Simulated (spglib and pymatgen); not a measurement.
**CsFeO2: a form to analyse**

This cell was written in a non-standard basis with a shifted origin.

```
CsFeO2
1.0
    0.00000    -4.30062    -4.30062
    8.60125     0.00000     0.00000
   -4.30062     0.00000     4.30062
Cs Fe O
2 2 4
Direct
  0.27900   0.45280   0.37073
  0.77900   0.20280   0.37073
  0.27900   0.95280   0.37073
  0.77900   0.70280   0.37073
  0.52900   0.32780   0.87073
  0.02900   0.82780   0.37073
  0.02900   0.82780   0.87073
  0.52900   0.82780   0.37073
```

**Question.** Find the space group, the conventional cell and the occupied Wyckoff positions.

**Answer.** Cubic, point group m-3m, Pearson symbol cF32; the primitive cell holds 8 atoms. Sites, in one of the equivalent choices of origin:

Space group Fd-3m, origin choice 1 (No. 227); a = b = c = 8.6013 Å, α = β = γ = 90.00°

| atom | site | symmetry | x | y | z |
|---|---|---|---|---|---|
| Cs | 8a | -43m | 0.0000 | 0.0000 | 0.0000 |
| Fe | 8b | -43m | 0.5000 | 0.5000 | 0.5000 |
| O | 16d | .-3m | 0.6250 | 0.6250 | 0.6250 |

Coordinates from mp-1080749 of the Materials Project (computed, not measured). Analysis: spglib and pymatgen, 0.01 Å.
